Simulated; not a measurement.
System: Na vacancy in Na2SnF6 (P4_2/mnm) (charge state -1). All values below come from PBE, PAW (plane waves to 420 eV).

72-site cell at the relaxed PBE lattice, the Γ point alone, smearing 0.01 eV, spin-restricted, no finite-size correction. Static, classical nuclei. The charge state is imposed; whether it is stable for some Fermi level was not computed. Forms of the defect that were not tried may lie lower.

One image of a converged migration path:

```
Na15Sn8F48
1.0
   10.33316     0.00000     0.00000
    0.00000    10.33316     0.00000
    0.00000     0.00000    10.28676
Na Sn F
15 8 48
Cartesian
  0.00886   5.17834   3.47529
  5.17487   0.01574   3.47680
  5.12802   5.13296   3.40287
 -0.13564  -0.12379   5.74751
  0.00951   5.17813   6.82287
  5.17464   0.01709   6.82166
  5.12057   5.12466   6.89872
  2.48651   2.49169   8.58266
  2.56346   7.78141   8.60095
  7.77680   2.56845   8.60290
  7.78355   7.78994   8.60823
  2.47523   2.48021   1.70273
  2.55975   7.78421   1.69933
  7.77959   2.56450   1.69802
  7.82721   7.83334   1.70891
 -0.01845  -0.01366  -0.02538
 -0.00221   5.17383   0.00336
  5.16828   0.00423   0.00337
  5.13965   5.14385   0.00671
  2.53002   2.53516   5.13645
  2.77357   7.62374   5.13581
  7.62048   2.78154   5.13602
  7.71600   7.72185   5.14451
  3.71788   3.72917   0.00188
  3.80390   8.87420   0.00111
  8.86356   3.81453   0.00052
  8.88153   8.88961  -0.01836
  1.41654   1.41501  -0.02058
  1.46656   6.52894  -0.00127
  6.52788   1.46880  -0.00092
  6.56171   6.56193   0.00671
  3.98945   1.13949   5.15540
  4.09544   6.14091   5.15743
  9.14943   1.57121   5.09018
  9.16632   6.33016   5.15961
  1.13118   3.99169   5.15580
  1.53709   9.13083   5.08423
  6.12465   4.08878   5.15679
  6.31529   9.16322   5.16000
  3.49147   3.50364   3.65968
  3.80180   8.48445   3.64043
  8.46836   3.81684   3.63842
  8.70603   8.71765   3.74977
  1.55833   1.55602   6.57880
  1.72572   6.73055   6.60390
  6.73967   1.72334   6.60366
  6.78250   6.78360   6.64441
  4.18554   0.92276   8.80330
  4.18531   6.10571   8.81793
  9.34251   0.96560   8.81787
  9.40871   6.15709   8.80676
  0.91437   4.18885   1.48732
  0.97712   9.31901   1.36574
  6.09592   4.18328   1.47845
  6.14913   9.41139   1.48440
  1.59882   1.59781   3.67407
  1.75093   6.69423   3.67692
  6.70484   1.74653   3.67766
  6.78152   6.78228   3.64548
  3.46716   3.47786   6.64636
  3.76905   8.50900   6.64216
  8.48982   3.78728   6.64509
  8.69650   8.70716   6.59436
  0.91301   4.18616   8.80420
  0.95607   9.34201   8.81816
  6.09682   4.18606   8.81728
  6.14545   9.41013   8.80591
  4.18714   0.92258   1.48878
  4.18244   6.10472   1.47781
  9.32184   0.98909   1.36612
  9.41012   6.16028   1.48418
```
Cell charge -1.

Which atoms (counted from 1) feel the largest forces?


```json
[
 {"atom": "4", "element": "Na", "Fx": "0.06", "Fy": "0.06", "Fz (eV/Å)": "0.28"},
 {"atom": "34", "element": "F", "Fx": "-0.02", "Fy": "-0.03", "Fz (eV/Å)": "-0.04"},
 {"atom": "37", "element": "F", "Fx": "-0.03", "Fy": "-0.01", "Fz (eV/Å)": "-0.04"},
 {"atom": "18", "element": "Sn", "Fx": "-0.02", "Fy": "-0.03", "Fz (eV/Å)": "0.01"},
 {"atom": "70", "element": "F", "Fx": "-0.01", "Fy": "0.00", "Fz (eV/Å)": "-0.03"},
 {"atom": "53", "element": "F", "Fx": "0.01", "Fy": "0.00", "Fz (eV/Å)": "-0.03"},
 {"atom": "65", "element": "F", "Fx": "-0.01", "Fy": "0.00", "Fz (eV/Å)": "-0.03"},
 {"atom": "50", "element": "F", "Fx": "0.00", "Fy": "0.00", "Fz (eV/Å)": "-0.03"}
]
```
